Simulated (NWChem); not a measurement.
Species: C₂H₄Cl₂Si; SMILES [SiH2](Cl)/C=C\Cl

```xyz
9

Cl     0.4095    -2.5706     0.0000
C     -1.0450    -1.6314     0.0000
C     -1.0373    -0.2977     0.0000
Si     0.5288     0.7238     0.0000
Cl    -0.0350     2.7203     0.0000
H     -1.9465    -2.2511     0.0000
H     -2.0131     0.2013     0.0000
H      1.3427     0.4731    -1.2209
H      1.3427     0.4731     1.2209
```
Atoms are numbered in this order, from 1.

Computed with NWChem. Geometry: optimised at PBE0/def2-SVP.

For level Hartree-Fock/def2-TZVP:

* **highest occupied level (eV)**: -10.44
* **orbital gap (eV)**: 12.96
* **dipole (D)**: 1.77

Q: What are these values for level BLYP/def2-TZVP?

A: 
- highest occupied level (eV): -6.59
- orbital gap (eV): 4.66
- dipole (D): 1.65
